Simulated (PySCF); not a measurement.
Gas-phase reaction: 2 SnHF3 → 2 SnF2 + H2 + 2 F

Computed with PySCF and rigid-rotor harmonic-oscillator thermochemistry at 1 bar. † marks an energy on the PBE0/def2-TZVP geometry and frequencies. Open shells (unrestricted): F (multiplicity 2); the rest are closed-shell singlets. Spin-orbit splitting is ignored; it lowers the true energy and changes the entropy of F. Sn: scalar-relativistic def2 core potential, no spin-orbit coupling. SnHF3: computed as isolated molecules; such fragments, hydroxides, amides, oligomers or adducts are transient or little studied in the gas.

M06-2X/def2-TZVP† gives ΔH°(298 K) = 715 kJ.

Q: What do BLYP/def2-TZVP†, LDA/def2-TZVP†, PBE0/def2-QZVP† give?

A: BLYP/def2-TZVP†: 609 kJ; LDA/def2-TZVP†: 855 kJ; PBE0/def2-QZVP†: 670 kJ. For scale, ΔH°(298 K) is 715 kJ at this level, 681 kJ at ωB97M-V/def2-TZVP†, and runs from 240 to 855 kJ over the 18 levels computed.
